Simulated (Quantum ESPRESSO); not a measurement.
Quantum ESPRESSO run on BaSnO₃ (Pm-3m, 5 atoms in the cell): self-consistent single point.

Level of theory: PBE, GBRV 1.5 ultrasoft (PBE) pseudopotentials (plane waves; Quantum ESPRESSO).

```xyz
5
Lattice="4.1435 0.0000 0.0000 0.0000 4.1435 0.0000 0.0000 0.0000 4.1435" Properties=species:S:1:pos:R:3 pbc="T T T"
Ba     2.0717     2.0717     2.0717
Sn     0.0000     0.0000     0.0000
O      0.0000     2.0717     0.0000
O      2.0717     0.0000     0.0000
O      0.0000     0.0000     2.0717
```

Reference input (self-consistent single point, DFT, PBE, plane waves, GBRV 1.5 ultrasoft (PBE) pseudopotentials): ecutwfc = 40 Ry; ecutrho = 200 Ry; occupations = smearing; smearing = fd; degauss = 0.0036749 Ry; potentials = {Ba: ba_pbe_v1.uspp.F.UPF, Sn: sn_pbe_v1.4.uspp.F.UPF, O: o_pbe_v1.2.uspp.F.UPF}; K_POINTS = automatic 6 6 6 1 1 1; conv_thr = 1e-10 Ry; mixing_beta = 0.7. This run's input differs from it in these lines:

```diff
@@ -12,4 +12,4 @@
    ntyp = 3,
-   ecutwfc = 40,
-   ecutrho = 200,
+   ecutwfc = 32,
+   ecutrho = 160,
    occupations = 'smearing',
```

Log, with long lists cut:

```
     Self-consistent Calculation

     iteration #  1     ecut=    32.00 Ry     beta= 0.70

     negative rho (up, down):  9.215E-02 0.000E+00

     total energy              =    -326.21051212 Ry
     estimated scf accuracy    <       1.10993056 Ry

     iteration #  2     ecut=    32.00 Ry     beta= 0.70

     negative rho (up, down):  9.026E-02 0.000E+00

     total energy              =    -326.47253403 Ry
     estimated scf accuracy    <       1.38821234 Ry

     iteration #  3     ecut=    32.00 Ry     beta= 0.70

     negative rho (up, down):  8.966E-02 0.000E+00

     total energy              =    -326.74023200 Ry
     estimated scf accuracy    <       0.00880565 Ry

   [... 7 blocks of this kind left out ...]

     iteration # 11     ecut=    32.00 Ry     beta= 0.70

     negative rho (up, down):  8.963E-02 0.000E+00

     total energy              =    -326.74540794 Ry
     estimated scf accuracy    <          2.4E-10 Ry

     iteration # 12     ecut=    32.00 Ry     beta= 0.70

     negative rho (up, down):  8.963E-02 0.000E+00
     End of self-consistent calculation

     the Fermi energy is    10.8473 ev

!    total energy              =    -326.74540794 Ry
     estimated scf accuracy    <          8.1E-12 Ry
     smearing contrib. (-TS)   =      -0.00000000 Ry
     internal energy E=F+TS    =    -326.74540794 Ry

     convergence has been achieved in  12 iterations

     negative rho (up, down):  8.963E-02 0.000E+00

     Forces acting on atoms (cartesian axes, Ry/au):

     atom    1 type  1   force =     0.00000000    0.00000000    0.00000000
   [... zero for the other atoms too ...]

     Total force =     0.000000     Total SCF correction =     0.000000

     negative rho (up, down):  8.963E-02 0.000E+00
          total   stress  (Ry/bohr**3)                   (kbar)     P=      -28.35
  -0.00019270   0.00000000   0.00000000          -28.35        0.00        0.00
   0.00000000  -0.00019270   0.00000000            0.00      -28.35        0.00
   0.00000000   0.00000000  -0.00019270            0.00        0.00      -28.35

   JOB DONE.
```

The run converged in 12 iterations. Against the reference run the free energy rises by 66.6 meV/atom, the pressure goes from 4.11 to -2.83 GPa and the gap on the mesh hardly changes (1.636 to 1.629 eV).

The starting cell comes from a database of computed structures (which also holds hypothetical and non-ambient phases and stackings), without a prior relaxation at this level. The shifted mesh does not hold Γ, so a gap read on it misses any band edge there.
